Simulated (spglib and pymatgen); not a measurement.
```
CELL_PARAMETERS angstrom
     -5.28325     5.28325     2.51965
      5.28325    -5.28325     2.51965
      5.28325     5.28325    -2.51965
ATOMIC_POSITIONS crystal
  Ti 0.08238 0.80349 0.88587
  Ti 0.91762 0.19651 0.11413
  Ti 0.80349 0.91762 0.72111
  Ti 0.19651 0.08238 0.27889
  Ti 0.41762 0.30349 0.72111
  Ti 0.58238 0.69651 0.27889
  Ti 0.69651 0.41762 0.11413
  Ti 0.30349 0.58238 0.88587
  Mn 0.25000 0.25000 0.00000
  Mn 0.75000 0.75000 0.00000
  Bi 0.14062 0.35938 0.50000
  Bi 0.85938 0.64062 0.50000
  Bi 0.35938 0.85938 0.21876
  Bi 0.64062 0.14062 0.78124
```

### Question
Write the same structure as an XYZ file.

### Answer

```xyz
14
Lattice="-5.2832 5.2832 2.5196 5.2832 -5.2832 2.5196 5.2832 5.2832 -2.5196" Properties=species:S:1:pos:R:3 pbc="T T T"
Ti     8.4901     0.8705     0.0000
Ti    -3.2068     4.4128     2.5196
Ti     4.4128     3.2068     2.5196
Ti     0.8705     2.0764     0.0000
Ti     3.2068     4.4128     0.0000
Ti     2.0764     0.8705     2.5196
Ti    -0.8705     2.0764     2.5196
Ti     6.1537     3.2068     0.0000
Mn     0.0000     0.0000     1.2598
Mn     0.0000     0.0000     3.7795
Bi     3.7974     1.4859     0.0000
Bi     1.4859     3.7974     2.5196
Bi     3.7974    -1.4859     2.5196
Bi     1.4859     6.7691     0.0000
```

Coordinates from mp-569743 of the Materials Project (computed, not measured). Analysis: spglib and pymatgen, 0.01 Å.
